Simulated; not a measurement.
One base run on NaI (Fm-3m, 2 atoms in the cell) and variants with one or two settings moved

```cif
data_I4Na4
_chemical_formula_sum 'Na4 I4'
_space_group_name_H-M_alt 'Fm-3m'
_space_group_IT_number 225
_space_group_name_Hall '-F 4 2 3'
_cell_length_a 6.43731
_cell_length_b 6.43731
_cell_length_c 6.43731
_cell_angle_alpha 90.000
_cell_angle_beta 90.000
_cell_angle_gamma 90.000
loop_
_atom_site_label
_atom_site_type_symbol
_atom_site_symmetry_multiplicity
_atom_site_Wyckoff_symbol
_atom_site_fract_x
_atom_site_fract_y
_atom_site_fract_z
_atom_site_occupancy
Na1 Na 4 a 0.00000 0.00000 0.00000 1
I1 I 4 b 0.50000 0.50000 0.50000 1
```
(The calculation used a cell of 2 atoms; values per cell refer to that cell.)

Base run A: the program with PBE0, self-consistent single point.

Its settings: basis.ecutwfc = 30.9 Ry; kpoints.mp_grid.grid = 6 6 6; hamiltonian.xc = pbe0; hamiltonian.pseudopotentials = {kind: paw}, with the files named one by one; scf.occupations.method = gaussian; scf.occupations.width = 0.0037 Ry.

The starting cell comes from a database of computed structures (which also holds hypothetical and non-ambient phases and stackings), without a prior relaxation at this level. Spin-orbit coupling is off. The program's pressure includes its estimate of the finite-basis (Pulay) stress.

ΔF is the free energy per atom less that of run A. A dash stands where there is no value to compare (another energy zero or no entropy term, no result, no spin, no clean gap, or a mesh too coarse for one). Total energies depend on the potentials, the functional and any Hubbard or dispersion term, so they are compared only between runs that share all of them.

Runs:
- B: hamiltonian.xc: pbe0 → pbesol; hamiltonian.pseudopotentials: {kind: paw}, with the files named one by one → {kind: paw} (the program's default PAW files) [PBEsol]
- C: hamiltonian.xc: pbe0 → hse06 [HSE06]
- D: scf.convergence.dr2_threshold: default (1e-07 eV) → 1e-05 eV
- E: scf.mixing.algorithm: default (the program chose MSR1) → anderson; scf.mixing.ndim: default → 3

| run | ΔF (meV/atom) | pressure (GPa) | gap on the mesh (eV) |
|---|---|---|---|
| A | 0.00 | 0.35 | 5.390 |
| B | – | -0.26 | 3.552 |
| C | – | 0.40 | 4.722 |
| D | 0.00 | 0.35 | 5.390 |
| E | 0.00 | 0.35 | 5.390 |

Run C against A: The pressure hardly changes (0.35 to 0.40 GPa) and the gap on the mesh goes from 5.390 to 4.722 eV.

Run B against A: The pressure goes from 0.35 to -0.26 GPa and the gap on the mesh goes from 5.390 to 3.552 eV.

Keys are those of the program.
